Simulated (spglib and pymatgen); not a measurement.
Space group Cmcm (No. 63); a = 4.377 Å, b = 10.420 Å, c = 8.019 Å, α = β = γ = 90.00°

| atom | site | symmetry | x | y | z |
|---|---|---|---|---|---|
| Nd | 4c | m2m | 0.0000 | 0.0693 | 0.7500 |
| In | 8f | m.. | 0.0000 | 0.6459 | 0.0511 |
| Ir | 4c | m2m | 0.0000 | 0.2197 | 0.2500 |

In the conventional cell, repeated periodically, the In atom at (0.0000, 0.6459, 0.0511) of the first cell is removed; no atom relaxes.

What space group results, and how do the sites split?

Monoclinic, point group m (order 2, from 8), Pearson symbol mP15. (No energy is implied.) Sites in one of the equivalent settings:

Space group Pm (No. 6); a = 8.0194 Å, b = 4.3774 Å, c = 10.4202 Å, α = β = γ = 90.00°

```
atom  site  symmetry       x       y       z
----  ----  --------  ------  ------  ------
Nd      1a         m  0.2500  0.0000  0.9308
Nd      1b         m  0.7500  0.5000  0.5693
In      1a         m  0.4489  0.0000  0.6459
In      1b         m  0.5511  0.5000  0.8541
In      1b         m  0.9489  0.5000  0.8541
In      1a         m  0.0511  0.0000  0.6459
Ir      1a         m  0.7500  0.0000  0.7803
Ir      1b         m  0.2500  0.5000  0.7197
Nd      1b         m  0.2500  0.5000  0.4308
Nd      1a         m  0.7500  0.0000  0.0693
In      1b         m  0.4489  0.5000  0.1459
In      1a         m  0.5511  0.0000  0.3541
In      1b         m  0.0511  0.5000  0.1459
Ir      1b         m  0.7500  0.5000  0.2803
Ir      1a         m  0.2500  0.0000  0.2197
```

The structure is the DFT-relaxed one (GGA, GGA+U or r2SCAN) of Materials Project entry mp-20914. (spglib and pymatgen; tolerance 0.01 Å.)
